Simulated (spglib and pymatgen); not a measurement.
# NiTeSe in P3m1

Space group P3m1 (No. 156); a = b = 3.7194 Å, c = 5.1568 Å, α = β = 90.00°, γ = 120.00°

```csv
atom,site,symmetry,x,y,z
Ni,1a,3m.,0.0000,0.0000,0.0129
Te,1c,3m.,0.6667,0.3333,0.7493
Se,1b,3m.,0.3333,0.6667,0.2378
```

Problem. Describe the stacking of atomic layers parallel to (100) and the surface mesh of an ideal cut.

Solution. Surface mesh 3.719 Å × 5.157 Å, angle 90.0°, area 19.18 Å². The stacking repeats (up to a lateral shift) every 3.221 Å. Layers (atoms within 0.1 Å grouped), per mesh:

```tsv
layer	height (Å)	atoms	gap to next (Å)
1	0.00	Ni	1.07
2	1.07	Se	1.07
3	2.15	Te	1.07
```

Coordinates from mp-1220035 of the Materials Project (computed, not measured). By spglib and pymatgen, symprec 0.01 Å.
